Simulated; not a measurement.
# Band edges and screening of group 13 chalcogenide layers

How do lattice constant, gap, band edges against the vacuum and out-of-plane screening change with the elements?

Set-up. Plane waves with PAW datasets (the program's set soft_2), PBE with D3(BJ) or D4 dispersion as listed, spin-polarised where a moment is listed. Cell and atoms are relaxed, then single points with 18 Å of vacuum and a dipole correction give the bands along the symmetry path and the vacuum levels; the slope of the dipole p over the fields up to 0.1 V/Å along the normal (atoms held, so electronic screening alone; stronger fields, where run, are left out of the fit) is quoted as p/(ε₀AE), the thickness of a perfect conductor with the same dipole.

The runs side by side:

```
                           layer  upper / lower face  dispersion  moment (μB a cell)  a (Å)  gap (eV)  ionisation energy (eV)  affinity (eV)  work function (eV)  vacuum step (eV)  outer atoms apart (Å)  equivalent conductor (Å)
                           Al2O2               O / O          D3                   -   2.95      1.27                    4.94           3.67                   -              0.00                   3.94                      4.77
                           Ga2O2               O / O          D3                   -   3.08      1.70                    7.00           5.29                   -              0.00                   3.97                      4.91
                           In2O2               O / O          D3                   -   3.43      0.44                    6.50           6.06                   -              0.00                   4.44                      5.52
 alpha-Ga2S3 ferroelectric layer               S / S          D3                   -   3.60      1.77                    6.80           5.03                   -             +1.45                   5.94                      7.49
                          Al2SSe              S / Se          D3                   -   3.64      2.06                    6.07           4.01                   -             +0.07                   4.82                      6.52
                          Ga2SSe              S / Se          D3                   -   3.68      2.25                    6.17           3.92                   -             +0.26                   4.72                      6.55
                          Al2Se2             Se / Se          D3                   -   3.73      2.04                    5.86           3.82                   -              0.00                   4.91                      6.75
alpha-Al2Se3 ferroelectric layer             Se / Se          D3                   -   3.74      1.63                    6.42           4.79                   -             +1.79                   6.25                      8.00
alpha-Ga2Se3 ferroelectric layer             Se / Se          D3                   -   3.79      1.04                    6.00           4.96                   -             +1.15                   6.34                      8.22
                          Ga2STe              S / Te          D3                   -   3.85      0.89                    5.34           4.45                   -             +0.60                   4.80                      6.88
                           In2S2               S / S          D3                   -   3.87      1.86                    6.41           4.55                   -              0.00                   5.19                      6.80
 alpha-In2S3 ferroelectric layer               S / S          D3                   -   3.88      1.23                    7.03           5.81                   -             +1.47                   6.39                      7.81
                         Al2SeTe             Se / Te          D3                   -   3.90      1.57                    5.33           3.76                   -             +0.16                   5.02                      7.08
                          In2SSe              S / Se          D3                   -   3.95      1.72                    6.30           4.59                   -             +0.22                   5.28                      7.04
                          In2Se2             Se / Se          D3                   -   4.03      1.63                    5.99           4.36                   -              0.00                   5.39                      7.28
                          Al2Te2             Te / Te          D3                   -   4.06      1.90                    5.38           3.47                   -              0.00                   5.13                      7.39
```

**Answer.** The rows are sorted by lattice constant, from 2.95 Å (Al2O2) to 4.06 Å (Al2Te2). All of the 16 layers have a gap over 0.05 eV, from 0.44 eV (In2O2) to 2.25 eV (Ga2SSe). The equivalent conductor thickness less the distance between the outer atoms runs from +0.8 to +2.3 Å. The gap shows no steady trend with the lattice constant. Ionisation energies on the upper face run from 4.94 eV (Al2O2) to 7.03 eV (alpha-In2S3 ferroelectric layer). Layers without a mirror or inversion between their faces carry a dipole and a step between the vacuum levels, largest in alpha-Al2Se3 ferroelectric layer, 1.79 eV. In the ferroelectric layers the upper face lies over the octahedrally bound metal.

What the numbers leave out: PBE gaps usually lie under quasiparticle gaps, and spin-orbit coupling and excitons are left out. The layers are built from prototypes, and no phonons were run to test their stability; OH-capped layers and open-shell layers run without spin are not listed. In the rows with elements from Sb on, spin-orbit coupling can change gaps by tenths of an eV. Edges and work functions are for the upper face; the vacuum step is the upper vacuum level less the lower. The table is a selection: not every member that was run is listed.

Measured cost of this study's runs, whether or not they are used above, on shared hosts:

| run | level | formula | atoms | k-mesh | cutoff | hardware | runs | wall time |
| --- | --- | --- | --- | --- | --- | --- | --- | --- |
| cell relaxation | PBE-D3(BJ) | AlO | 4 | 12×12×1 | 420 eV | 2 threads of Intel Xeon at 2.50GHz (Skylake/Cascade Lake) | 1 | 61 s |
| SCF, bands and DOS | PBE-D3(BJ) | AlO | 4 | 18×18×1 | 420 eV | 2 threads of Intel Xeon at 2.50GHz (Skylake/Cascade Lake) | 1 | 22 s |
| SCF and bands | PBE-D3(BJ) | AlO | 4 | 18×18×1 | 420 eV | 2 threads of Intel Xeon at 2.50GHz (Skylake/Cascade Lake) | 2 | 23 to 25 s each |
| cell relaxation | PBE-D3(BJ) | various | 4 to 5 | 12×12×1 | 420 eV | 2 threads of Arm Neoverse V1 | 4 | 64 s to 2.4 min each |
| SCF, bands and DOS | PBE-D3(BJ) | various | 4 to 5 | 12×12×1 to 18×18×1 | 420 eV | 2 threads of Arm Neoverse V1 | 4 | 15 to 27 s each |
| SCF and bands | PBE-D3(BJ) | various | 4 to 5 | 12×12×1 to 18×18×1 | 420 eV | 2 threads of Arm Neoverse V1 | 8 | 16 to 30 s each |
| cell relaxation | PBE-D3(BJ) | InO; Ga2TeS | 4 | 12×12×1 | 420 eV | 2 threads of Arm Neoverse N1 | 2 | 3.2 to 4.3 min each |
| SCF, bands and DOS | PBE-D3(BJ) | InO; Ga2TeS | 4 | 12×12×1 to 18×18×1 | 420 eV | 2 threads of Arm Neoverse N1 | 3 | 31 to 73 s each |
| SCF and bands | PBE-D3(BJ) | InO; Ga2TeS | 4 | 12×12×1 to 18×18×1 | 420 eV | 2 threads of Arm Neoverse N1 | 6 | 33 to 47 s each |
| SCF | LDA | InO | 4 | 6×6×1 | 420 eV | 2 threads of Arm Neoverse N1 | 2 | 6 to 6.5 s each |
| SCF | PBE | InO | 4 | 6×6×1 | 420 eV | 2 threads of Arm Neoverse N1 | 2 | 5.9 to 6.1 s each |
| SCF | r2SCAN | InO | 4 | 6×6×1 | 500 eV | 2 threads of Arm Neoverse N1 | 2 | 22 to 25 s each |
| SCF | HSE06 | InO | 4 | 6×6×1 | 420 eV | 2 threads of Arm Neoverse N1 | 2 | 1.8 to 1.9 min each |
| cell relaxation | PBE-D3(BJ) | various | 4 to 5 | 12×12×1 | 420 eV | 2 threads of Intel Xeon 6975P-C (Granite Rapids) | 4 | 32 to 56 s each |
| SCF, bands and DOS | PBE-D3(BJ) | various | 4 to 5 | 12×12×1 to 18×18×1 | 420 eV | 2 threads of Intel Xeon 6975P-C (Granite Rapids) | 4 | 7.5 to 19 s each |
| SCF and bands | PBE-D3(BJ) | various | 4 to 5 | 12×12×1 to 18×18×1 | 420 eV | 2 threads of Intel Xeon 6975P-C (Granite Rapids) | 8 | 7.7 to 22 s each |
| cell relaxation | PBE-D3(BJ) | Ga2SeS | 4 | 12×12×1 | 420 eV | 2 threads of Arm Neoverse V2 | 1 | 74 s |
| SCF, bands and DOS | PBE-D3(BJ) | Ga2SeS | 4 | 18×18×1 | 420 eV | 2 threads of Arm Neoverse V2 | 1 | 22 s |
| SCF and bands | PBE-D3(BJ) | Ga2SeS | 4 | 18×18×1 | 420 eV | 2 threads of Arm Neoverse V2 | 2 | 22 to 25 s each |
| cell relaxation | PBE-D3(BJ) | AlSe | 4 | 12×12×1 | 420 eV | 2 threads of Intel Xeon Platinum 8559C (Emerald Rapids) | 1 | 35 s |
| SCF, bands and DOS | PBE-D3(BJ) | AlSe | 4 | 12×12×1 | 420 eV | 2 threads of Intel Xeon Platinum 8559C (Emerald Rapids) | 1 | 6.5 s |
| SCF and bands | PBE-D3(BJ) | AlSe | 4 | 12×12×1 | 420 eV | 2 threads of Intel Xeon Platinum 8559C (Emerald Rapids) | 2 | 7 s each |
| cell relaxation | PBE-D3(BJ) | Ga2Se3 | 5 | 12×12×1 | 420 eV | 4 threads of Arm Neoverse N1 | 1 | 2.4 min |
| SCF, bands and DOS | PBE-D3(BJ) | Ga2Se3 | 5 | 12×12×1 | 420 eV | 4 threads of Arm Neoverse N1 | 2 | 54 to 62 s each |
| SCF and bands | PBE-D3(BJ) | Ga2Se3 | 5 | 12×12×1 | 420 eV | 4 threads of Arm Neoverse N1 | 4 | 42 to 43 s each |
| cell relaxation | PBE-D3(BJ) | Al2TeSe | 4 | 12×12×1 | 420 eV | 2 threads of Intel Xeon Platinum 8488C (Sapphire Rapids) | 1 | 67 s |
| SCF, bands and DOS | PBE-D3(BJ) | Al2TeSe | 4 | 12×12×1 | 420 eV | 2 threads of Intel Xeon Platinum 8488C (Sapphire Rapids) | 1 | 9.5 s |
| SCF and bands | PBE-D3(BJ) | Al2TeSe | 4 | 12×12×1 | 420 eV | 2 threads of Intel Xeon Platinum 8488C (Sapphire Rapids) | 2 | 9.8 to 9.9 s each |
| cell relaxation | PBE-D3(BJ) | In2SeS | 4 | 12×12×1 | 420 eV | 2 threads of Intel Xeon Platinum 8259CL at 2.50GHz (Skylake/Cascade Lake) | 1 | 1.8 min |
| SCF, bands and DOS | PBE-D3(BJ) | In2SeS | 4 | 12×12×1 | 420 eV | 2 threads of Intel Xeon Platinum 8259CL at 2.50GHz (Skylake/Cascade Lake) | 1 | 16 s |
| SCF and bands | PBE-D3(BJ) | In2SeS | 4 | 12×12×1 | 420 eV | 2 threads of Intel Xeon Platinum 8259CL at 2.50GHz (Skylake/Cascade Lake) | 2 | 17 to 18 s each |

[Logs are printed without paths, hosts, clocks, repeated set-up lines and the standing remarks that a program may print on its own settings, such as how far it seeks lower states.]
